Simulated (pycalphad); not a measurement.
# Effect of Ni content in Cu-Ni

Source of the numbers: pycalphad with the COST 507 light-alloy database (1999); pressure 1 atm. The database dates from 1999; later assessments differ in places, in temperatures and in the compounds included. Amounts are mole fractions of atoms.

| alloy | liquidus (°C) | first solid | solidus (°C) | phases at 627 °C |
|---|---|---|---|---|
| Cu-0.157Ni (wt.%) | 1086 | FCC_A1 | 1085 | FCC_A1 1.00 |
| Cu-0.4805Ni (wt.%) | 1088 | FCC_A1 | 1087 | FCC_A1 1.00 |
| Cu-0.6376Ni (wt.%) | 1089 | FCC_A1 | 1087 | FCC_A1 1.00 |
| Cu-0.9521Ni (wt.%) | 1091 | FCC_A1 | 1089 | FCC_A1 1.00 |
| Cu-1.276Ni (wt.%) | ? | FCC_A1 | ? | FCC_A1 1.00 |

Problem. Fill in the missing entries.

Solution. 
- Cu-1.276Ni (wt.%), liquidus (°C): 1093
- Cu-1.276Ni (wt.%), solidus (°C): 1090

FCC_A1 is fcc.
